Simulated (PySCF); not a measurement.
Gas-phase reaction: 2 GeHF₃ = GeF₂ + GeH₂ + 2 F₂

Computed with PySCF and rigid-rotor harmonic-oscillator thermochemistry at 1 bar. † marks an energy on the PBE0/def2-TZVP geometry and frequencies. MP2 and CCSD(T) freeze the core. All species are closed-shell singlets. Ge: all electrons, no relativistic terms. GeHF₃, GeH₂: computed as isolated molecules; such fragments, hydroxides, amides, oligomers or adducts are transient or little studied in the gas. MP2 isn't extrapolated to the basis-set limit. CCSD(T) isn't extrapolated to the basis-set limit.

| level | ΔH°(298 K), kJ |
|---|---|
| CCSD(T)/def2-TZVPP† | ___ |
| HF/def2-TZVP† | 1624 |
| M06-2X/def2-TZVP† | ___ |
| MP2/def2-SVP† | ___ |
| MP2/def2-TZVPP† | 1627 |
| ωB97X-V/def2-TZVP† | 1519 |

### Question
Complete the blanks.

### Answer

- CCSD(T)/def2-TZVPP†, ΔH°(298 K), kJ: 1535
- M06-2X/def2-TZVP†, ΔH°(298 K), kJ: 1606
- MP2/def2-SVP†, ΔH°(298 K), kJ: 1591
